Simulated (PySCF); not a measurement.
Gas-phase reaction: 2 H2 + 3 SiF4 + SiO2 = 2 SiHF3 + 2 SiF3OH

Method: PySCF energies plus ideal-gas RRHO corrections (1 bar). † marks an energy on the PBE0/def2-TZVP geometry and frequencies. All species are closed-shell singlets. SiF3OH: computed as isolated molecules; such fragments, hydroxides, amides, oligomers or adducts are transient or little studied in the gas.

M06-2X/def2-TZVP† gives ΔH°(298 K) = -407 kJ.

Task: What do PBE0/def2-QZVP†, ωB97X-V/def2-TZVP†, BLYP/def2-TZVP† give?

Result: PBE0/def2-QZVP†: -414 kJ; ωB97X-V/def2-TZVP†: -410 kJ; BLYP/def2-TZVP†: -314 kJ. For scale, ΔH°(298 K) is -407 kJ at this level, -397 kJ at ωB97M-V/def2-TZVP†, and runs from -461 to -231 kJ over the 20 levels computed.
